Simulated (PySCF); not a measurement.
Gas-phase reaction: Ge₂O₂ + 2 I₂ ⇌ 2 GeI₂ + 2 O

Energies from PySCF (xtb for GFN2), thermal terms from the rigid-rotor harmonic-oscillator model, ideal gas at 1 bar. † marks an energy on the PBE0/def2-TZVP geometry and frequencies; other levels use their own. MP2 and CCSD(T) freeze the core. Open shells (unrestricted): O (multiplicity 3, electronic degeneracy 9); the rest are closed-shell singlets. GFN2 has no spin-polarisation term. Spin-orbit splitting is ignored; it lowers the true energy and changes the entropy of O. I: scalar-relativistic def2 core potential, no spin-orbit coupling. Ge: all electrons, no relativistic terms. Ge₂O₂: computed as isolated molecules; such fragments, hydroxides, amides, oligomers or adducts are transient or little studied in the gas. MP2 isn't extrapolated to the basis-set limit; its ΔH°(298 K) is 682.1 kJ in def2-SVP and 771.5 kJ in def2-TZVPP. CCSD(T) isn't extrapolated to the basis-set limit; its ΔH°(298 K) is 618.2 kJ in def2-SVP and 708.1 kJ in def2-TZVPP. The harmonic model lacks anharmonicity and excited electronic states, which grow with temperature; levels with a mode under 35 cm⁻¹ are left out. Soft modes under 120 cm⁻¹ make the harmonic entropy rough for GeI₂.

```
level                ΔE electronic, kJ  ΔH°(298 K), kJ  ΔS°(298 K), J/K  ΔG°(2500 K), kJ
-------------------  -----------------  --------------  ---------------  ---------------
BLYP/def2-TZVP†                    753             747              175              288
CCSD(T)/def2-TZVPP†                715             708              175              250
GFN2-xTB                          1350            1346              165              922
MP2/def2-TZVPP†                    778             772              175              313
PBE0/def2-SVP†                     661             654              175              196
PBE0/def2-TZVP                     700             693              175              235
r2SCAN/def2-TZVP†                  721             714              175              256
ωB97M-V/def2-TZVP†                 755             748              175              290
ωB97X-V/def2-TZVP†                 760             753              175              295
```
ΔH° is lowest at PBE0/def2-SVP† and highest at GFN2-xTB. No reference value is set beside these.
